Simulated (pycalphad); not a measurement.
Effect of Cu content in Ni-Cu

All values are pycalphad results on the COST 507 light-alloy database (1999) (1 atm), not direct measurements. The database dates from 1999; later assessments differ in places, in temperatures and in the compounds included. Phase fractions are per mole of atoms. Kinetics are ignored, which matters at the lower temperatures.

```tsv
alloy	liquidus (K)	first solid	solidus (K)	phases at 580 K
Ni-0.23Cu (at.%)	(withheld)	FCC_A1	(withheld)	FCC_A1 1.00
Ni-0.69Cu (at.%)	1726	FCC_A1	1726	FCC_A1 1.00
Ni-0.92Cu (at.%)	1726	FCC_A1	1725	FCC_A1 1.00
Ni-1.84Cu (at.%)	1723	FCC_A1	1721	FCC_A1 1.00
```

Q: What belongs in the gaps?

A: 
- Ni-0.23Cu (at.%), liquidus (K): 1728
- Ni-0.23Cu (at.%), solidus (K): 1727

FCC_A1 is fcc.
